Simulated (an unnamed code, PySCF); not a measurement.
C2H7BrClNOSi (SMILES CN(C)[Si](O)(Cl)Br), singlet, geometry from GFN2-xTB. Base run: CASSCF(6,6)/STO-3G (PySCF).

Here is a job for PySCF.
```python
from pyscf import gto, scf, mcscf
import numpy

mol = gto.M(
    atom='''
C    -2.04550907   -1.18398055   -1.27543130
N    -1.11414716   -0.07566356   -1.26825486
C    -1.74855763    1.17622829   -1.61549420
Si    0.34580332   -0.17672381   -0.38585949
O     1.02447144   -1.63293436   -0.55294999
Cl    1.56256030    1.31845641   -0.97617986
Br    0.06227645   -0.12706072    1.80010840
H    -2.49281921   -1.27649837   -2.26753977
H    -1.52590870   -2.10713362   -1.03317911
H    -2.84626809   -1.03215985   -0.54454984
H    -2.52554245    1.44245351   -0.89111042
H    -1.01033014    1.97261711   -1.64569408
H    -2.21035269    1.08599176   -2.60123805
H     1.39443317   -1.93813746   -1.37645540
''',
    basis='sto-3g',
    verbose=3,
)

mf = scf.RHF(mol)
mf.kernel()
mc = mcscf.CASSCF(mf, 6, 6)
mc.fix_spin_(ss=0.0)
mc.kernel()
occ = numpy.linalg.eigvalsh(mc.fcisolver.make_rdm1(mc.ci, mc.ncas, mc.nelecas))[::-1]
ss = mc.fcisolver.spin_square(mc.ci, mc.ncas, mc.nelecas)[0]
print('natural occupations', occ.round(4), ' <S^2>', round(ss, 4))
```

Programs used: unnamed code, PySCF; a row that names a program was run with it.

The base run was repeated with changes; each row names its change, and settings that it needs were set with it.

```tsv
change	ΔE vs base (mEh)	natural occupations	<S^2> of the state
base	0.000	1.98 1.98 1.98 0.02 0.02 0.02	0.00
orbitals = fixed (CASCI)	45.615	2.00 2.00 2.00 0.00 0.00 0.00	0.00
orbitals = fixed (CASCI); correction = SC-NEVPT2	-177.0	2.00 2.00 2.00 0.00 0.00 0.00	0.00
solver = newton	16.785	1.99 1.98 1.98 0.02 0.02 0.01	0.00
correction = SC-NEVPT2	-188.3	1.98 1.98 1.98 0.02 0.02 0.02	0.00
active space = 4 electrons, 3 orbitals	37.607	2.00 1.98 0.02	0.00
state_average = 2 states	27.512	-	-
active space = 8 electrons, 9 orbitals	-17.231	1.99 1.98 1.98 1.98 0.02 0.02 0.02 0.01 0.00	0.00
conv_tol = 1e-5	0.000	1.98 1.98 1.98 0.02 0.02 0.02	0.00
fix_spin_ = off	0.000	1.98 1.98 1.98 0.02 0.02 0.02	0.00
code = unnamed; correction = SC-NEVPT2, all electrons	-185.6	-	-
```

Active orbitals are taken around the Fermi level unless the row says otherwise; CASSCF can end in different local minima, and two programs can end on different orbitals. State-averaged rows give the lowest state.
